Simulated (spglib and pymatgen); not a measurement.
In5AgTe8: monoclinic, a = 8.9611 Å, b = 12.5756 Å, c = 8.9648 Å, α = 90.00°, β = 90.24°, γ = 90.00°.

Problem. Give the spacings of the planes (1 -1 2) and (2 -1 0) and the angle between them.

Solution. d(1 -1 2) = 3.814 Å, d(2 -1 0) = 4.221 Å, angle between normals 59.6°; both lie in the zone [241].

Problem. Compute d for (110) and (-1 3 2) and their interplanar angle.

Solution. d(110) = 7.298 Å, d(-1 3 2) = 2.900 Å, angle between normals 81.9°; both lie in the zone [1 -1 2].

Problem. Give the spacings of the planes (312) and (1 3 -2) and the angle between them.

Solution. d(312) = 2.434 Å, d(1 3 -2) = 2.900 Å, angle between normals 87.4°; both lie in the zone [-1 1 1].

Structure: Materials Project mp-1224268, relaxed with DFT. (spglib and pymatgen; tolerance 0.01 Å.)
